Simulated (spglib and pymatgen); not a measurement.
Na4TlAu in Fmmm

Space group Fmmm (No. 69); a = 5.537 Å, b = 10.099 Å, c = 23.799 Å, α = β = γ = 90.00°

```tsv
atom	site	symmetry	x	y	z
Na	8i	mm2	0.0000	0.0000	0.2055
Na	8h	m2m	0.0000	0.3362	0.0000
Na	16m	m..	0.0000	0.3330	0.1377
Tl	8i	mm2	0.0000	0.0000	0.0663
Au	8f	222	0.2500	0.2500	0.2500
```

Q: List all atoms of the conventional cell.

A: 48 atoms, in fractional coordinates:

```
atom       x       y       z
----  ------  ------  ------
Na    0.0000  0.0000  0.2055
Na    0.0000  0.0000  0.7945
Na    0.0000  0.5000  0.2945
Na    0.0000  0.5000  0.7055
Na    0.5000  0.0000  0.2945
Na    0.5000  0.0000  0.7055
Na    0.5000  0.5000  0.2055
Na    0.5000  0.5000  0.7945
Na    0.0000  0.1638  0.5000
Na    0.0000  0.3362  0.0000
Na    0.0000  0.6638  0.0000
Na    0.0000  0.8362  0.5000
Na    0.5000  0.1638  0.0000
Na    0.5000  0.3362  0.5000
Na    0.5000  0.6638  0.5000
Na    0.5000  0.8362  0.0000
Na    0.0000  0.1670  0.3623
Na    0.0000  0.1670  0.6377
Na    0.0000  0.3330  0.1377
Na    0.0000  0.3330  0.8623
Na    0.0000  0.6670  0.1377
Na    0.0000  0.6670  0.8623
Na    0.0000  0.8330  0.3623
Na    0.0000  0.8330  0.6377
Na    0.5000  0.1670  0.1377
Na    0.5000  0.1670  0.8623
Na    0.5000  0.3330  0.3623
Na    0.5000  0.3330  0.6377
Na    0.5000  0.6670  0.3623
Na    0.5000  0.6670  0.6377
Na    0.5000  0.8330  0.1377
Na    0.5000  0.8330  0.8623
Tl    0.0000  0.0000  0.0663
Tl    0.0000  0.0000  0.9337
Tl    0.0000  0.5000  0.4337
Tl    0.0000  0.5000  0.5663
Tl    0.5000  0.0000  0.4337
Tl    0.5000  0.0000  0.5663
Tl    0.5000  0.5000  0.0663
Tl    0.5000  0.5000  0.9337
Au    0.2500  0.2500  0.2500
Au    0.2500  0.2500  0.7500
Au    0.2500  0.7500  0.2500
Au    0.2500  0.7500  0.7500
Au    0.7500  0.2500  0.2500
Au    0.7500  0.2500  0.7500
Au    0.7500  0.7500  0.2500
Au    0.7500  0.7500  0.7500
```

Structure: Materials Project mp-31470, relaxed with DFT. (spglib and pymatgen; tolerance 0.01 Å.)
